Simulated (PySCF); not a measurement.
Gas-phase reaction: 2 SiH₂F + SiCl₃ ⇌ 2 SiHCl + 2 F + SiH₂Cl

Computed with PySCF and rigid-rotor harmonic-oscillator thermochemistry at 1 bar. † marks an energy on the PBE0/def2-TZVP geometry and frequencies; other levels use their own. 6-31G* has spherical d functions here. Open shells (unrestricted): SiH₂F (multiplicity 2), SiCl₃ (multiplicity 2), F (multiplicity 2, electronic degeneracy 6), SiH₂Cl (multiplicity 2); the rest are closed-shell singlets. Spin-orbit splitting is ignored; it lowers the true energy and changes the entropy of F. B3LYP is the form with VWN-RPA correlation. SiH₂F, SiHCl, SiH₂Cl: computed as isolated molecules; such fragments, hydroxides, amides, oligomers or adducts are transient or little studied in the gas. The harmonic model lacks anharmonicity and excited electronic states, which grow with temperature; levels with a mode under 35 cm⁻¹ are left out.

```csv
level,"ΔE electronic, kJ","ΔH°(298 K), kJ","ΔS°(298 K), J/K","ΔG°(600 K), kJ"
B3LYP/6-31G*,946,932,266,771
BLYP/def2-TZVP†,979,965,266,805
HF/6-31G*,750,734,270,571
M06-2X/def2-TZVP†,1007,993,266,832
PBE/def2-TZVP†,1026,1011,266,851
PBE0/def2-TZVP,999,984,266,824
r2SCAN/def2-TZVP†,1051,1037,266,876
LDA/def2-TZVP†,1174,1160,266,999
ωB97X-V/def2-TZVP†,1002,988,266,827
```
ΔH° is lowest at HF/6-31G* and highest at LDA/def2-TZVP†. No reference value is set beside these.
